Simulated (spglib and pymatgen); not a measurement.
```cif
data_N16Ni32Zr64
_chemical_formula_sum 'Zr64 Ni32 N16'
_space_group_name_H-M_alt 'Fd-3m :1'
_space_group_IT_number 227
_space_group_name_Hall 'F 4d 2 3 -1d'
_cell_length_a 12.27595
_cell_length_b 12.27595
_cell_length_c 12.27595
_cell_angle_alpha 90.000
_cell_angle_beta 90.000
_cell_angle_gamma 90.000
loop_
_atom_site_label
_atom_site_type_symbol
_atom_site_symmetry_multiplicity
_atom_site_Wyckoff_symbol
_atom_site_fract_x
_atom_site_fract_y
_atom_site_fract_z
_atom_site_occupancy
Zr1 Zr 16 c 0.12500 0.12500 0.12500 1
Zr2 Zr 48 f 0.00000 0.00000 0.31649 1
Ni1 Ni 32 e 0.33923 0.33923 0.33923 1
N1 N 16 d 0.62500 0.62500 0.62500 1
```

Task: How many optical modes are there at Γ, of which symmetry, and which show in IR and Raman spectra?

Result: Point group m-3m, 28 atoms in the primitive cell, 84 modes. Γ = 2A1g + 2Eg + 3T1g + 5T2g + 4A2u + 4Eu + 9T1u + 5T2u. Acoustic: T1u. IR active: 8T1u. Raman active: 2A1g + 2Eg + 5T2g. Silent: 3T1g + 4A2u + 4Eu + 5T2u. (Labels as in phonopy's character tables, standard setting.)

The structure is the DFT-relaxed one (GGA, GGA+U or r2SCAN) of Materials Project entry mp-1194181. Analysis: spglib and pymatgen, 0.01 Å.
